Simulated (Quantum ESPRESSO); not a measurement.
Quantum ESPRESSO run on ZnSe (F-43m, 2 atoms in the cell): dielectric-response calculation.

Level of theory: LDA (PZ), GBRV 1.5 ultrasoft (LDA) pseudopotentials (plane waves; Quantum ESPRESSO 7.5).

```
CELL_PARAMETERS angstrom
      0.00000     2.82083     2.82083
      2.82083     0.00000     2.82083
      2.82083     2.82083     0.00000
ATOMIC_POSITIONS crystal
  Zn 0.00000 0.00000 0.00000
  Se 0.25000 0.25000 0.25000
```

Reference input (self-consistent single point, DFT, LDA (PZ), plane waves, GBRV 1.5 ultrasoft (LDA) pseudopotentials): ecutwfc = 50 Ry; ecutrho = 250 Ry; occupations = smearing; smearing = fd; degauss = 0.000734986 Ry; potentials = {Zn: zn_lda_v1.uspp.F.UPF, Se: se_lda_v1.uspp.F.UPF}; K_POINTS = automatic 8 8 8 0 0 0; conv_thr = 1e-10 Ry; mixing_beta = 0.7. This run's input differs from it in these lines:

```diff
@@ -16,5 +16,4 @@
     ecutrho = 250
-    occupations = 'smearing'
-    smearing = 'fd'
-    degauss = 0.000734986
+    occupations = 'fixed'
+    nbnd = 19
 /
@@ -35,3 +34,3 @@
 K_POINTS automatic
-8 8 8  0 0 0
+8 8 8  1 1 1
```

Step 2 (ph.x):

```fortran
phonons at the zone centre
&inputph
    prefix = 'znse'
    outdir = './tmp'
    tr2_ph = 1.0d-14
    trans = .false.
    epsil = .true.
    zeu = .true.
/
0.0 0.0 0.0
```

Output, abridged:

Output of step 1:

```
     Self-consistent Calculation

     iteration #  1     ecut=    50.00 Ry     beta= 0.70

---- Real-time Memory Report at c_bands before calling an iterative solver
           107 MiB given to the printing process from OS
            55 MiB allocation reported by mallinfo(arena+hblkhd)
------------------

     Threshold (ethr) on eigenvalues was too large:
     Diagonalizing with lowered threshold

---- Real-time Memory Report at c_bands before calling an iterative solver
           146 MiB given to the printing process from OS
            59 MiB allocation reported by mallinfo(arena+hblkhd)
------------------

   [... lines left out ...]

---- Real-time Memory Report at c_bands before calling an iterative solver
           151 MiB given to the printing process from OS
            65 MiB allocation reported by mallinfo(arena+hblkhd)
------------------

     total energy              =    -504.52639231 Ry
     estimated scf accuracy    <          6.0E-10 Ry

     iteration #  8     ecut=    50.00 Ry     beta= 0.70

---- Real-time Memory Report at c_bands before calling an iterative solver
           151 MiB given to the printing process from OS
            65 MiB allocation reported by mallinfo(arena+hblkhd)
------------------
     End of self-consistent calculation

     highest occupied, lowest unoccupied level (ev):     6.1725    7.7422

!    total energy              =    -504.52639231 Ry
     estimated scf accuracy    <          8.8E-12 Ry

     convergence has been achieved in   8 iterations

     Forces acting on atoms (cartesian axes, Ry/au):

     atom    1 type  1   force =     0.00000000    0.00000000   -0.00000000
     atom    2 type  2   force =    -0.00000000   -0.00000000    0.00000000

     Total force =     0.000000     Total SCF correction =     0.000000

          total   stress  (Ry/bohr**3)                   (kbar)     P=      -27.38
  -0.00018610  -0.00000000  -0.00000000          -27.38       -0.00       -0.00
  -0.00000000  -0.00018610  -0.00000000           -0.00      -27.38       -0.00
  -0.00000000  -0.00000000  -0.00018610           -0.00       -0.00      -27.38

   JOB DONE.
```

Output of step 2:

```
     Reading xml data from directory:

     ./tmp/znse.save/

     G-vector sticks info
     --------------------
     sticks:   dense  smooth     PW     G-vecs:    dense   smooth      PW
     Sum         967     769    253                20107    14331    2637

     Reading collected, re-writing distributed wavefunctions in ./tmp/

     Number and degeneracy of irreps per q-point
       N         xq(1)         xq(2)         xq(3)   N irreps
       1   0.000000000   0.000000000   0.000000000       2
        3   3

     Calculation of q =    0.0000000   0.0000000   0.0000000

     phonons at the zone centre

     bravais-lattice index     =            0
     lattice parameter (alat)  =       7.5386  a.u.
     unit-cell volume          =     302.9389 (a.u.)^3
     number of atoms/cell      =            2
     number of atomic types    =            2
     kinetic-energy cut-off    =      50.0000  Ry
     charge density cut-off    =     250.0000  Ry
     convergence threshold     =      1.0E-14
     beta                      =       0.7000
     number of iterations used =            4
     Exchange-correlation= PZ
                           (   1   1   0   0   0   0   0)

     crystal axes: (cart. coord. in units of alat)
               a(1) = (  0.0000  0.7071  0.7071 )
               a(2) = (  0.7071  0.0000  0.7071 )
               a(3) = (  0.7071  0.7071  0.0000 )

     reciprocal axes: (cart. coord. in units 2 pi/alat)
               b(1) = ( -0.7071  0.7071  0.7071 )
               b(2) = (  0.7071 -0.7071  0.7071 )
               b(3) = (  0.7071  0.7071 -0.7071 )

     Atoms inside the unit cell:

     Cartesian axes

     site n.  atom      mass           positions (alat units)
        1  Zn     65.3800   tau(    1) = (    0.00000    0.00000    0.00000  )
        2  Se     78.9710   tau(    2) = (    0.35355    0.35355    0.35355  )

     25 Sym.Ops. (with q -> -q+G )

     G cutoff =  359.8821  (  20107 G-vectors)     FFT grid: ( 40, 40, 40)
     number of k points=    60
                       cart. coord. in units 2pi/alat
        k(    1) = (   0.0441942   0.0441942   0.0441942), wk =   0.0078125
        k(    2) = (   0.1325825   0.1325825  -0.0441942), wk =   0.0234375
        k(    3) = (   0.2209709   0.2209709  -0.1325825), wk =   0.0234375
   [... 57 lines left out ...]

     ./zn_lda_v1.uspp.F.UPF
     Pseudo is Ultrasoft, Zval = 20.0
     Using radial grid of  943 points,  6 beta functions with:
     Q(r) pseudized with  8 coefficients,  rinner =    1.100   1.100   1.100
                                                       1.100   1.100

     ./se_lda_v1.uspp.F.UPF
     Pseudo is Ultrasoft + core correction, Zval =  6.0
     Using radial grid of  877 points,  6 beta functions with:
     Q(r) pseudized with  8 coefficients,  rinner =    1.300   1.300   1.300
                                                       1.300   1.300

     Mode symmetry, T_d (-43m)  point group:

     Electric field:
     Dielectric constant
     Born effective charges as d Force / d E

     Atomic displacements:
     There are    2 irreducible representations

     Representation     1      3 modes -  To be done

     Representation     2      3 modes -  To be done

     Electric Fields Calculation

      iter #   1   av.it.:   9.9
      thresh= 1.000E-02 alpha_mix =  0.700 |ddv_scf|^2 =  2.022E-07

      iter #   2   av.it.:  21.3
      thresh= 4.497E-05 alpha_mix =  0.700 |ddv_scf|^2 =  1.094E-08

   [... 3 blocks of this kind left out ...]

      iter #   6   av.it.:  21.4
      thresh= 2.981E-08 alpha_mix =  0.700 |ddv_scf|^2 =  1.711E-16

     End of electric fields calculation

          Dielectric constant in cartesian axis

          (       7.642758716      -0.000000000       0.000000000 )
          (      -0.000000000       7.642758716       0.000000000 )
          (      -0.000000000       0.000000000       7.642758716 )

          Effective charges (d Force / dE) in cartesian axis without acoustic sum rule applied (asr)

           atom    1  Zn    Mean Z*:        2.04143
      Ex  (        2.04143       -0.00000       -0.00000 )
      Ey  (       -0.00000        2.04143       -0.00000 )
      Ez  (       -0.00000       -0.00000        2.04143 )
           atom    2  Se    Mean Z*:       -2.03356
      Ex  (       -2.03356        0.00000        0.00000 )
      Ey  (        0.00000       -2.03356        0.00000 )
      Ez  (       -0.00000        0.00000       -2.03356 )

          Effective charges Sum: Mean:        0.00787
              0.00787       -0.00000       -0.00000
             -0.00000        0.00787        0.00000
             -0.00000        0.00000        0.00787

          Effective charges (d Force / dE) in cartesian axis with asr applied:
           atom    1  Zn    Mean Z*:        2.03749
      E*x (        2.03749       -0.00000       -0.00000 )
      E*y (       -0.00000        2.03749       -0.00000 )
      E*z (        0.00000       -0.00000        2.03749 )
           atom    2  Se    Mean Z*:       -2.03749
      E*x (       -2.03749        0.00000        0.00000 )
      E*y (        0.00000       -2.03749        0.00000 )
      E*z (        0.00000        0.00000       -2.03749 )
   JOB DONE.
```

The run converged in 8 iterations. 

Summary of the result:
```
Quantity                                                                                             Result
----------------------------------------------------------------------------------------  -----------------
Free energy E − TS                                                                            -6864.4313 eV
Top of the valence band (on the code's own zero)                                                    6.17 eV
Gap on the k-point mesh                                                                             1.57 eV
Pressure                                                                                          -2.74 GPa
ε∞ at this k-point mesh, which may be far from converged in small-gap cells (xx, yy, zz)   7.64, 7.64, 7.64
Born charges at this mesh (mean of the diagonal, e)                                       Zn 2.04, Se -2.04
```

The starting cell has typed, rounded lattice constants, without a prior relaxation at this level. Its lattice was rescaled by up to half a per cent. The shifted mesh does not hold Γ, so a gap read on it misses any band edge there.
